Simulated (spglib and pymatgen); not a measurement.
Space group P4/mbm (No. 127); a = b = 7.3335 Å, c = 3.5711 Å, α = β = γ = 90.00°

```csv
atom,site,symmetry,x,y,z
Dy,4h,m.2m,0.3248,0.1752,0.5000
In,2a,4/m..,0.0000,0.0000,0.0000
Ni,4g,m.2m,0.1175,0.3825,0.0000
```

Question: Generate every atomic position in the conventional cell.

Answer: 10 atoms, in fractional coordinates:

```csv
atom,x,y,z
Dy,0.1752,0.6752,0.5000
Dy,0.3248,0.1752,0.5000
Dy,0.6752,0.8248,0.5000
Dy,0.8248,0.3248,0.5000
In,0.0000,0.0000,0.0000
In,0.5000,0.5000,0.0000
Ni,0.1175,0.3825,0.0000
Ni,0.3825,0.8825,0.0000
Ni,0.6175,0.1175,0.0000
Ni,0.8825,0.6175,0.0000
```

Structure: Materials Project mp-1080118, relaxed with DFT. By spglib and pymatgen, symprec 0.01 Å.
